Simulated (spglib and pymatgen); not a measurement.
Space group P6/mmm (No. 191); a = b = 5.544 Å, c = 3.605 Å, α = β = 90.00°, γ = 120.00°

```
atom  site  symmetry       x       y       z
----  ----  --------  ------  ------  ------
Nd      1a     6/mmm  0.0000  0.0000  0.0000
Si      2c      -6m2  0.3333  0.6667  0.0000
Rh      3g       mmm  0.5000  0.5000  0.5000
```

All Si atoms are moved by 0.15 Å along [010], the rest is kept.

Task: Which space group has the crystal after this change?

Result: Orthorhombic, point group mm2 (order 4, from 24), Pearson symbol oS12. Geometry alone; nothing is said of energy. Sites in one of the equivalent settings:

Space group Amm2 (No. 38); a = 3.6046 Å, b = 9.6017 Å, c = 5.5436 Å, α = β = γ = 90.00°

```json
[
 {"atom": "Nd", "site": "2a", "symmetry": "mm2", "x": "0.0000", "y": "0.0000", "z": "0.0000"},
 {"atom": "Si", "site": "4d", "symmetry": "m..", "x": "0.0000", "y": "0.3333", "z": "0.0271"},
 {"atom": "Rh", "site": "4e", "symmetry": "m..", "x": "0.5000", "y": "0.2500", "z": "0.2500"},
 {"atom": "Rh", "site": "2b", "symmetry": "mm2", "x": "0.5000", "y": "0.0000", "z": "0.5000"}
]
```

Structure: Materials Project mp-29742, relaxed with DFT. By spglib and pymatgen, symprec 0.01 Å.
